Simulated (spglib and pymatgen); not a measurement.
**FeTeO$_{3}$F in P2₁/c**

Space group P2₁/c (No. 14); a = 5.149 Å, b = 5.182 Å, c = 12.910 Å, α = 90.00°, β = 105.77°, γ = 90.00°

```csv
atom,site,symmetry,x,y,z
Fe,4e,1,0.1056,0.7576,0.0707
Te,4e,1,0.6764,0.1956,0.1700
O,4e,1,0.5490,0.3947,0.3372
O,4e,1,0.8680,0.0638,0.0690
O,4e,1,0.0665,0.5836,0.2019
F,4e,1,0.2408,0.4353,0.0147
```

Task: List all atoms of the conventional cell.

Result: 24 atoms, in fractional coordinates:

| atom | x | y | z |
|---|---|---|---|
| Fe | 0.1056 | 0.7424 | 0.5707 |
| Fe | 0.1056 | 0.7576 | 0.0707 |
| Fe | 0.8944 | 0.2424 | 0.9293 |
| Fe | 0.8944 | 0.2576 | 0.4293 |
| Te | 0.3236 | 0.6956 | 0.3300 |
| Te | 0.3236 | 0.8044 | 0.8300 |
| Te | 0.6764 | 0.1956 | 0.1700 |
| Te | 0.6764 | 0.3044 | 0.6700 |
| O | 0.4510 | 0.6053 | 0.6628 |
| O | 0.4510 | 0.8947 | 0.1628 |
| O | 0.5490 | 0.1053 | 0.8372 |
| O | 0.5490 | 0.3947 | 0.3372 |
| O | 0.1320 | 0.5638 | 0.4310 |
| O | 0.1320 | 0.9362 | 0.9310 |
| O | 0.8680 | 0.0638 | 0.0690 |
| O | 0.8680 | 0.4362 | 0.5690 |
| O | 0.0665 | 0.5836 | 0.2019 |
| O | 0.0665 | 0.9164 | 0.7019 |
| O | 0.9335 | 0.0836 | 0.2981 |
| O | 0.9335 | 0.4164 | 0.7981 |
| F | 0.2408 | 0.0647 | 0.5147 |
| F | 0.2408 | 0.4353 | 0.0147 |
| F | 0.7592 | 0.5647 | 0.9853 |
| F | 0.7592 | 0.9353 | 0.4853 |

Coordinates from mp-558502 of the Materials Project (computed, not measured). Analysis: spglib and pymatgen, 0.01 Å.
